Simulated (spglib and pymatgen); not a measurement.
## K3SnIrCl8: a form to analyse

```cif
data_Cl16Ir2K6Sn2
_chemical_formula_sum 'K6 Sn2 Ir2 Cl16'
_space_group_name_H-M_alt 'Pmn21'
_space_group_IT_number 31
_space_group_name_Hall 'P 2ac -2'
_cell_length_a 9.68592
_cell_length_b 9.73492
_cell_length_c 8.04873
_cell_angle_alpha 90.000
_cell_angle_beta 90.000
_cell_angle_gamma 90.000
loop_
_space_group_symop_operation_xyz
  'x, y, z'
  '-x+1/2, -y, z+1/2'
  '-x, y, z'
  'x+1/2, -y, z+1/2'
loop_
_atom_site_label
_atom_site_type_symbol
_atom_site_symmetry_multiplicity
_atom_site_Wyckoff_symbol
_atom_site_fract_x
_atom_site_fract_y
_atom_site_fract_z
_atom_site_occupancy
K1 K 4 b 0.25900 0.62660 0.43480 1
K2 K 2 a 0.00000 0.86220 0.00350 1
Sn1 Sn 2 a 0.00000 0.09600 0.52050 1
Ir1 Ir 2 a 0.00000 0.31050 0.34150 1
Cl1 Cl 2 a 0.00000 0.18840 0.08620 1
Cl2 Cl 4 b 0.18780 0.06690 0.71560 1
Cl3 Cl 2 a 0.00000 0.52590 0.18270 1
Cl4 Cl 4 b 0.24630 0.31380 0.33640 1
Cl5 Cl 2 a 0.00000 0.43740 0.59700 1
Cl6 Cl 2 a 0.00000 0.85680 0.42630 1
```

Task: Treat the ions as point charges K +1, Sn +2, Ir +3, Cl -1: what are the Madelung potentials and the lattice sum per formula unit?

Result: Ewald energy -91.11 eV per K3SnIrCl8 (-8791 kJ/mol). Potentials: K (4b) -8.17 V, K (2a) -9.26 V, Sn (2a) -12.16 V, Ir (2a) -19.32 V, Cl (2a at 0.000, 0.188, 0.086) 10.32 V, Cl (4b at 0.188, 0.067, 0.716) 7.69 V, Cl (2a at 0.000, 0.526, 0.183) 9.64 V, Cl (4b at 0.246, 0.314, 0.336) 10.52 V, Cl (2a at 0.000, 0.437, 0.597) 10.84 V, Cl (2a at 0.000, 0.857, 0.426) 7.10 V (zero of potential: the cell average). This is the point-charge term alone, without repulsion, polarisation or covalency.

Structure: Materials Project mp-568970, relaxed with DFT. Analysis: spglib and pymatgen, 0.01 Å.
